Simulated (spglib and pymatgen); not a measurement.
Film: ScSiRh, Pnma (No. 62), a = 6.5191 Å, b = 4.0675 Å, c = 7.2206 Å, α = β = γ = 90.00°.

Substrate: Si, Fd-3m, origin choice 1 (No. 227), a = b = c = 5.4437 Å, α = β = γ = 90.00°; face (111).

**Question.** Find a small coincidence cell for low-index faces of ScSiRh on Si (111), and its misfit.

**Answer.** This is not unique; one that fits is lattice matching after Zur and McGill, cells up to 250 Å², about 3 % in length and 1 % in angle, strain as put on the film; geometry alone, chemistry at the interface ignored.

| film face | film meshes | substrate meshes | area (Å²) | side 1 (Å) | side 2 (Å) | angle (°) | strain 1 (%) | strain 2 (%) |
|---|---|---|---|---|---|---|---|---|
| (100) | none | – | – | – | – | – | – | – |
| (010) | none | – | – | – | – | – | – | – |
| (001) | 9 | 19 | 243.8 | 13.88 | 17.64 | 84.8 | +1.6 | +0.6 |
| (110) | none | – | – | – | – | – | – | – |

Si: Coordinates from mp-149 of the Materials Project (computed, not measured).

Structure: Materials Project mp-20492, relaxed with DFT. By spglib and pymatgen, symprec 0.01 Å.
